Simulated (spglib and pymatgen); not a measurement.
## Bi₃Sb in R3m

Space group R3m, hexagonal axes (No. 160); a = 4.494 Å, b = 4.494 Å, c = 24.256 Å, α = 90.00°, β = 90.00°, γ = 120.00°

```
atom  site  symmetry       x       y       z
----  ----  --------  ------  ------  ------
Sb      3a        3m  0.0000  0.0000  0.3836
Bi      3a        3m  0.0000  0.0000  0.8845
Bi      3a        3m  0.0000  0.0000  0.1136
Bi      3a        3m  0.0000  0.0000  0.6183
```

**Question.** Generate every atomic position in the conventional cell.

**Answer.** 12 atoms, in fractional coordinates:

```csv
atom,x,y,z
Sb,0.0000,0.0000,0.3836
Sb,0.3333,0.6667,0.0503
Sb,0.6667,0.3333,0.7169
Bi,0.0000,0.0000,0.8845
Bi,0.3333,0.6667,0.5512
Bi,0.6667,0.3333,0.2178
Bi,0.0000,0.0000,0.1136
Bi,0.3333,0.6667,0.7803
Bi,0.6667,0.3333,0.4469
Bi,0.0000,0.0000,0.6183
Bi,0.3333,0.6667,0.2850
Bi,0.6667,0.3333,0.9516
```

Coordinates from mp-1227319 of the Materials Project (computed, not measured). Worked out with spglib and pymatgen to 0.01 Å.
